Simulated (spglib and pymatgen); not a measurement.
**K₃Sb₂Au₃: one structure**

A powder of K₃Sb₂Au₃ is trigonal.

Simulated powder pattern, Cu Kα, λ = 1.54184 Å (kinematic, ideal powder, no thermal factors, no anomalous dispersion; the 18 strongest lines at most, above 1 %, up to 2θ = 90°):

```json
[
 {"2θ (°)": "12.29", "I/Imax (%)": "100"},
 {"2θ (°)": "16.85", "I/Imax (%)": "13"},
 {"2θ (°)": "18.30", "I/Imax (%)": "59"},
 {"2θ (°)": "26.37", "I/Imax (%)": "12"},
 {"2θ (°)": "31.15", "I/Imax (%)": "20"},
 {"2θ (°)": "33.30", "I/Imax (%)": "45"},
 {"2θ (°)": "33.40", "I/Imax (%)": "18"},
 {"2θ (°)": "34.09", "I/Imax (%)": "20"},
 {"2θ (°)": "37.10", "I/Imax (%)": "59"},
 {"2θ (°)": "37.46", "I/Imax (%)": "11"},
 {"2θ (°)": "38.08", "I/Imax (%)": "34"},
 {"2θ (°)": "39.22", "I/Imax (%)": "22"},
 {"2θ (°)": "45.01", "I/Imax (%)": "12"},
 {"2θ (°)": "47.51", "I/Imax (%)": "27"},
 {"2θ (°)": "59.00", "I/Imax (%)": "20"},
 {"2θ (°)": "60.52", "I/Imax (%)": "11"},
 {"2θ (°)": "72.01", "I/Imax (%)": "11"},
 {"2θ (°)": "81.46", "I/Imax (%)": "14"}
]
```

Q: Index the lines and give the lattice centring and cell parameters.

A: Centring R, a = 6.2624 Å, b = 6.2624 Å, c = 21.6091 Å, α = 90.00°, β = 90.00°, γ = 120.00°. Lines: 12.29° (0003), 16.85° (1 0 -1 1), 18.30° (0 1 -1 2), 26.37° (0 1 -1 5), 31.15° (1 1 -2 3), 33.30° (0 2 -2 1), 33.40° (1 0 -1 7), 34.09° (2 0 -2 2), 37.10° (0 2 -2 4), 37.46° (0009), 38.08° (1 1 -2 6), 39.22° (2 0 -2 5), 45.01° (1 2 -3 2), 47.51° (2 0 -2 8), 59.00° (2 2 -4 0), 60.52° (2 2 -4 3), 72.01° (2 2 -4 9), 81.46° (2 2 -4 12). The structure behind the pattern has space group R-3m, hexagonal axes (No. 166); the lines alone need not fix it.

Coordinates from mp-9273 of the Materials Project (computed, not measured). (spglib and pymatgen; tolerance 0.01 Å.)
